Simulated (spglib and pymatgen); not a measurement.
Simulated powder pattern, Cu Kα, λ = 1.54184 Å (kinematic, ideal powder, no thermal factors, no anomalous dispersion; the 14 strongest lines at most, above 1 %, up to 2θ = 90°):

```json
[
 {"2θ (°)": "12.92", "I/Imax (%)": "27"},
 {"2θ (°)": "14.61", "I/Imax (%)": "100"},
 {"2θ (°)": "15.56", "I/Imax (%)": "14"},
 {"2θ (°)": "16.12", "I/Imax (%)": "58"},
 {"2θ (°)": "18.23", "I/Imax (%)": "43"},
 {"2θ (°)": "24.92", "I/Imax (%)": "19"},
 {"2θ (°)": "29.47", "I/Imax (%)": "12"},
 {"2θ (°)": "30.99", "I/Imax (%)": "18"},
 {"2θ (°)": "35.26", "I/Imax (%)": "29"},
 {"2θ (°)": "35.65", "I/Imax (%)": "10"},
 {"2θ (°)": "36.53", "I/Imax (%)": "44"},
 {"2θ (°)": "49.84", "I/Imax (%)": "10"},
 {"2θ (°)": "50.90", "I/Imax (%)": "14"},
 {"2θ (°)": "52.46", "I/Imax (%)": "14"}
]
```

Q: To which candidate does the pattern belong?
(A) Cs3W2Cl9, P6₃/mmc (No. 194), a = b = 7.5549 Å, c = 18.2101 Å, α = β = 90.00°, γ = 120.00°
(B) Co21(B3W)2, Fm-3m (No. 225), a = b = c = 10.4040 Å, α = β = γ = 90.00°
(C) Co3W3N, Fd-3m, origin choice 1 (No. 227), a = b = c = 11.0503 Å, α = β = γ = 90.00°
(D) Co(WCl5)2, C2/c (No. 15), a = 6.1491 Å, b = 16.6091 Å, c = 12.3029 Å, α = γ = 90.00°, β = 99.68°

A: D, Co(WCl5)2, C2/c (No. 15), a = 6.1491 Å, b = 16.6091 Å, c = 12.3029 Å, α = γ = 90.00°, β = 99.68°

Other candidates: Co21(B3W)2, DFT-relaxed, Materials Project mp-672221; Co3W3N, DFT-relaxed, Materials Project mp-541595; Cs3W2Cl9, DFT-relaxed, Materials Project mp-568614.

The structure is the DFT-relaxed one (GGA, GGA+U or r2SCAN) of Materials Project entry mp-1193835. Worked out with spglib and pymatgen to 0.01 Å.
